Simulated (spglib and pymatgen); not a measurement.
## TaTiFe₄ in P-3m1

Space group P-3m1 (No. 164); a = b = 4.722 Å, c = 7.812 Å, α = β = 90.00°, γ = 120.00°

```tsv
atom	site	symmetry	x	y	z
Ti	2d	3m.	0.3333	0.6667	0.0623
Ta	2d	3m.	0.3333	0.6667	0.4298
Fe	1b	-3m.	0.0000	0.0000	0.5000
Fe	1a	-3m.	0.0000	0.0000	0.0000
Fe	6i	.m.	0.3406	0.1703	0.2483
```

### Question
List all atoms of the conventional cell.

### Answer
12 atoms, in fractional coordinates:

| atom | x | y | z |
|---|---|---|---|
| Ti | 0.3333 | 0.6667 | 0.0623 |
| Ti | 0.6667 | 0.3333 | 0.9377 |
| Ta | 0.3333 | 0.6667 | 0.4298 |
| Ta | 0.6667 | 0.3333 | 0.5702 |
| Fe | 0.0000 | 0.0000 | 0.5000 |
| Fe | 0.0000 | 0.0000 | 0.0000 |
| Fe | 0.1703 | 0.3406 | 0.7517 |
| Fe | 0.1703 | 0.8297 | 0.7517 |
| Fe | 0.3406 | 0.1703 | 0.2483 |
| Fe | 0.6594 | 0.8297 | 0.7517 |
| Fe | 0.8297 | 0.1703 | 0.2483 |
| Fe | 0.8297 | 0.6594 | 0.2483 |

Structure: Materials Project mp-1217934, relaxed with DFT. Analysis: spglib and pymatgen, 0.01 Å.
